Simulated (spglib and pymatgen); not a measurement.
# PrAsSe: one structure

The cell below is in an arbitrary setting: basis, origin, orientation and order of atoms are not standard.

```yaml
crystal:
  lattice:
    - [17.66437, 2.11591, 3.67895]
    - [-17.71758, -5.56455, -1.44004]
    - [18.60151, -0.02165, 0.40872]
  atoms:
    - { symbol: As, position: [0.73246, 0.88341, 0.10928] }
    - { symbol: As, position: [0.62802, 0.27355, 0.60928] }
    - { symbol: As, position: [0.12260, 0.77355, 0.10928] }
    - { symbol: As, position: [0.23788, 0.38341, 0.60928] }
    - { symbol: Pr, position: [0.06288, 0.35121, 0.10928] }
    - { symbol: Pr, position: [0.84306, 0.85121, 0.60928] }
    - { symbol: Pr, position: [0.51742, 0.30575, 0.10928] }
    - { symbol: Pr, position: [0.29760, 0.80575, 0.60928] }
    - { symbol: Se, position: [0.47258, 0.80805, 0.60928] }
    - { symbol: Se, position: [0.34704, 0.30805, 0.10928] }
    - { symbol: Se, position: [0.88790, 0.34891, 0.10928] }
    - { symbol: Se, position: [0.01344, 0.84891, 0.60928] }
```

Q: Reduce this cell to its standard setting and name the space group.

A: Orthorhombic, point group mmm, Pearson symbol oP12; the primitive cell holds 12 atoms. Sites, in one of the equivalent choices of origin:

Space group Pnma (No. 62); a = 18.167 Å, b = 4.018 Å, c = 4.112 Å, α = 90.00°, β = 90.00°, γ = 90.00°

```csv
atom,site,symmetry,x,y,z
Pr,4c,.m.,0.3599,0.2500,0.2727
As,4c,.m.,0.0027,0.7500,0.3049
Se,4c,.m.,0.1872,0.2500,0.2704
```

Structure: Materials Project mp-1209547, relaxed with DFT. By spglib and pymatgen, symprec 0.01 Å.
